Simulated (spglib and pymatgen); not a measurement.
This cell was written in a non-standard basis with a shifted origin.

```xyz
24
Lattice="8.7198 12.6137 5.7773 -7.8818 -9.7201 4.7478 10.1817 7.2383 -2.8006" Properties=species:S:1:pos:R:3 pbc="T T T"
Cu     3.0110     4.8225     8.1894
Cu     7.1048     6.7499     1.8971
Cu     6.9140     9.8216     6.0374
Cu     3.2017     1.7507     4.0490
Dy     8.2297     7.1038     4.9329
Dy    12.0677    11.7069     2.3529
Dy    -1.3658    -2.9251     3.4843
Dy     2.7618     1.8838     0.8248
Eu     5.9607     3.9412     3.5820
Eu    14.3368    14.8695     3.7037
Eu     9.9681     8.5564     0.8175
Eu    10.3293    10.2543     6.4683
S      8.3574     9.7348     4.2219
S     -0.8459    -0.9757     5.3549
S      4.3878     4.6279     6.3151
S     10.9616    12.5480     4.7316
S     -4.7727    -6.0128     3.5731
S      2.3597    -0.0212     2.7851
S      1.7583     1.8376     5.8645
S      5.7279     6.9445     3.7713
S      6.1687     4.9715     0.7360
S      3.1261     3.7703     2.7989
S      9.2179     6.2182    -1.2766
S      6.9897     7.8021     7.2875
```

Question: Find the space group, the conventional cell and the occupied Wyckoff positions.

Answer: Orthorhombic, point group mmm, Pearson symbol oP24; the primitive cell holds 24 atoms. Sites, in one of the equivalent choices of origin:

Space group Pnma (No. 62); a = 10.2281 Å, b = 3.9039 Å, c = 12.8025 Å, α = 90.00°, β = 90.00°, γ = 90.00°

```csv
atom,site,symmetry,x,y,z
Eu,4c,.m.,0.2728,0.2500,0.4996
Dy,4c,.m.,0.0143,0.2500,0.7429
Cu,4c,.m.,0.2371,0.2500,0.2235
S,4c,.m.,0.0541,0.2500,0.1145
S,4c,.m.,0.4106,0.2500,0.1066
S,4c,.m.,0.2394,0.7500,0.3293
```

The structure is the DFT-relaxed one (GGA, GGA+U or r2SCAN) of Materials Project entry mp-542765. Analysis: spglib and pymatgen, 0.01 Å.
